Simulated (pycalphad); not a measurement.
All values are pycalphad results on the COST 507 light-alloy database (1999) (1 atm), not direct measurements. The data set is of 1999 and partly superseded.

### Question
How does the equilibrium phase assembly of Li-0.72Al (at.%) change on cooling from 600 K to 300 K?

### Answer
| T (K) | phases above | phases below |
|---|---|---|
| 449.9 | liquid | bcc + liquid |
| 447.9 | bcc + liquid | AL4LI9 + bcc |
Changes were sought between steps of 10 K, so a narrower field can be missed.

Database names, with the compositions (at.%) that they take in these runs: AL4LI9: Li 69 Al 31.
